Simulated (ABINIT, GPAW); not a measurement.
A GPAW input for a self-consistent single point of MgGa₃ (P1, 4 atoms in the cell) (DFT LDA (Perdew-Wang 92), plane waves, GPAW PAW datasets LDA (gpaw-data 1.0.1)):

```python
from ase import Atoms
from ase.units import GPa
from gpaw import GPAW, PW, FermiDirac

atoms = Atoms(['Mg', 'Ga', 'Ga', 'Ga'],
              cell=[[4.128400, 0.000000, 0.000000],
                    [0.000000, 4.128400, 0.000000],
                    [0.000000, 0.000000, 4.128400]],
              positions=[[-0.000578, -0.012005, 0.018958],
                         [2.067614, 2.055898, -0.003179],
                         [-0.003658, 2.073708, 2.048244],
                         [2.065017, 0.010800, 2.064378]],
              pbc=True)

calc = GPAW(mode=PW(800),
            xc='LDA',
            kpts=(5, 5, 5),
            occupations=FermiDirac(0.1),
            nbands=-8,
            symmetry={'symmorphic': False, 'tolerance': 0.0005},
            maxiter=150,
            txt='-')

atoms.calc = calc

energy = atoms.get_potential_energy()
print('Energy (eV):', round(energy, 6))
forces = atoms.get_forces()
print('Forces (eV/Ang):')
print(forces.round(5))
stress = atoms.get_stress()
print('Stress (GPa, Voigt):', (stress / GPa).round(4))
```

Write the same calculation as an input for ABINIT.

This is the input that was run; spellings and numerical settings could be chosen otherwise.

```
# MgGa3, PseudoDojo nc-sr-04 LDA standard
pp_dirpath "./"
pseudos "Mg.upf, Ga.upf"
acell 3*1.0
rprim
         7.8015453329    0.0000000000    0.0000000000
         0.0000000000    7.8015453329    0.0000000000
         0.0000000000    0.0000000000    7.8015453329
natom 4
ntypat 2
znucl 12 31
typat 1 2 2 2
xcart
         7.8004531166    7.7788584391    0.0358246962
         3.9072245444    3.8850837588    7.7955381430
         7.7946331637    3.9187396254    3.8706196937
         3.9023173724    0.0204088426    3.9011081329
ecut 42 Ha
ixc 7
occopt 3
tsmear 0.00367493
nband 33
kptopt 1
ngkpt 5 5 5
nshiftk 1
shiftk 0 0 0
nstep 60
tolvrs 1.0e-12
prtwf 0
prtden 0
prtvol 1
enunit 2
```

Basis settings and potentials, where a program has them, do not carry over. This input uses DFT, LDA (PW92), plane waves, norm-conserving pseudopotentials (PseudoDojo nc-sr-04 LDA standard). LDA parametrisations can differ slightly between programs.

The starting cell comes from a database of computed structures (which also holds hypothetical and non-ambient phases and stackings), without a prior relaxation at this level. Its atoms were displaced at random from the sites of space group no. 221.
